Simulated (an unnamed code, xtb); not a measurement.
One start, two levels: Al(Me)2(NH3), ligands placed rigidly round Al1: trigonal planar.

```xyz
13

Al    -0.0258     0.0228    -0.0067
C     -0.1337     1.5262    -1.3867
H      0.8503     1.9566    -1.6057
H     -0.7442     2.3575    -1.0220
H     -0.5664     1.2461    -2.3557
C     -1.6508    -0.4236     1.1456
H     -1.4519    -1.1249     1.9647
H     -2.4887    -0.8443     0.5739
H     -2.0468     0.4809     1.6183
N      1.8604    -1.1263     0.2395
H      1.5210    -2.0606     0.4490
H      2.4678    -0.8339     0.9972
H      2.4090    -1.1767    -0.6113
```
Charge 0, spin multiplicity 2.

With GFN2-xTB (xtb 6.7.1) the first stationary point (minimum) lies 11.1 kcal/mol below the start; the intended bonds are there, in a shape that is pyramidal, angles summing to 297°; point group Cs.

Task: What does PBE0/def2-TZVP, unrestricted as run in the unnamed code give from the same start?

Result: The same connectivity: the first stationary point (minimum) lies 28.8 kcal/mol below the start; the intended bonds are there, in a shape that is pyramidal, angles summing to 315°; point group Cs.
Bonds (Å): Al1–C2 1.987, Al1–C6 1.987, Al1–N10 2.094, C2–H3 1.095, C2–H4 1.098, C2–H5 1.095, C6–H7 1.095, C6–H8 1.095, C6–H9 1.098, N10–H11 1.015, N10–H12 1.018, N10–H13 1.015; angles (°): C2–Al1–C6 116.9, C2–Al1–N10 99.1, C6–Al1–N10 99.1, Al1–C2–H3 113.4, Al1–C2–H4 111.7, Al1–C2–H5 110.7, H3–C2–H4 107.7, H3–C2–H5 106.5, H4–C2–H5 106.6, Al1–C6–H7 113.4, Al1–C6–H8 110.7, Al1–C6–H9 111.7, H7–C6–H8 106.5, H7–C6–H9 107.7 (the first ones only). GFN2-xTB: This xTB method has no spin polarisation; the multiplicity only sets the occupations.
PBE0: <S²> = 0.75. Bonds are judged by distance (1.2 times the sum of covalent radii, 1.32 for bridging hydrogen, 1.5 where pieces are held stiffly; atoms across a flat four-ring of two O, N, S or halogen bridges, and doubly bridged s-block atoms, are not joined).
